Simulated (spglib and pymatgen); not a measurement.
# Cs2MnF4 structure problem

A powder of Cs2MnF4 is tetragonal.

Simulated powder pattern, Cu Kα, λ = 1.54184 Å (kinematic, ideal powder, no thermal factors, no anomalous dispersion; the 18 strongest lines at most, above 1 %, up to 2θ = 90°):

```csv
2θ (°),I/Imax (%)
21.39,13
24.32,12
27.53,100
29.15,62
36.84,17
38.32,32
41.69,35
47.65,18
48.33,7.6
50.69,37
56.84,18
60.43,11
67.65,7.8
68.48,10
72.92,7.9
73.85,8.3
80.38,7.9
82.70,9.2
```

Q: Assign Miller indices and find the cell.

A: Centring I, a = b = 4.333 Å, c = 14.637 Å, α = β = γ = 90.00°. Lines: 21.39° (101), 24.32° (004), 27.53° (103), 29.15° (110), 36.84° (006), 38.32° (114), 41.69° (200), 47.65° (116), 48.33° (107), 50.69° (213), 56.84° (206), 60.43° (220), 67.65° (303), 68.48° (310), 72.92° (226), 73.85° (314), 80.38° (316), 82.70° (323). The structure behind the pattern has space group I4/mmm (No. 139); the lines alone need not fix it.

Coordinates from mp-1206528 of the Materials Project (computed, not measured). By spglib and pymatgen, symprec 0.01 Å.
